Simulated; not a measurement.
Potential energy surface of H₂B (cation, charge +1), singlet: symmetric bend, bond length relaxed. Scanned: H-B-H angle. Other coordinates (B-H bond length) were minimised at B3LYP/def2-TZVP.

NEVPT2/cc-pVTZ = SC NEVPT2 on CASSCF(4,6)/cc-pVTZ, frozen core; FCI/cc-pVTZ = full CI/cc-pVTZ, frozen core; CCSDT(Q)/cc-pVTZ = CCSDT(Q) on RHF/cc-pVTZ, frozen core.

Energies in mEh, each method relative to its own lowest point.

```json
[
 {"a / °": "180", "NEVPT2/cc-pVTZ": "0.0", "FCI/cc-pVTZ": "0.0", "CCSDT(Q)/cc-pVTZ": "0.0"},
 {"a / °": "170.44", "NEVPT2/cc-pVTZ": "1.1", "FCI/cc-pVTZ": "1.1", "CCSDT(Q)/cc-pVTZ": "1.1"},
 {"a / °": "159.50", "NEVPT2/cc-pVTZ": "4.9", "FCI/cc-pVTZ": "5.1", "CCSDT(Q)/cc-pVTZ": "5.1"},
 {"a / °": "149.46", "NEVPT2/cc-pVTZ": "11.0", "FCI/cc-pVTZ": "11.4", "CCSDT(Q)/cc-pVTZ": "11.4"},
 {"a / °": "140.05", "NEVPT2/cc-pVTZ": "19.1", "FCI/cc-pVTZ": "19.6", "CCSDT(Q)/cc-pVTZ": "19.6"},
 {"a / °": "130.40", "NEVPT2/cc-pVTZ": "29.9", "FCI/cc-pVTZ": "30.6", "CCSDT(Q)/cc-pVTZ": "30.6"},
 {"a / °": "120.80", "NEVPT2/cc-pVTZ": "43.3", "FCI/cc-pVTZ": "44.2", "CCSDT(Q)/cc-pVTZ": "44.2"},
 {"a / °": "109.89", "NEVPT2/cc-pVTZ": "62.1", "FCI/cc-pVTZ": "63.1", "CCSDT(Q)/cc-pVTZ": "63.1"},
 {"a / °": "101.14", "NEVPT2/cc-pVTZ": "80.1", "FCI/cc-pVTZ": "81.3", "CCSDT(Q)/cc-pVTZ": "81.3"},
 {"a / °": "91.80", "NEVPT2/cc-pVTZ": "102.5", "FCI/cc-pVTZ": "103.9", "CCSDT(Q)/cc-pVTZ": "103.9"},
 {"a / °": "80.97", "NEVPT2/cc-pVTZ": "133.0", "FCI/cc-pVTZ": "134.5", "CCSDT(Q)/cc-pVTZ": "134.5"},
 {"a / °": "72.15", "NEVPT2/cc-pVTZ": "161.6", "FCI/cc-pVTZ": "163.0", "CCSDT(Q)/cc-pVTZ": "163.0"}
]
```

The scan ran from 180.0 to 60.0; beyond the range shown the relaxed coordinates jump or full CI changes its symmetry label.
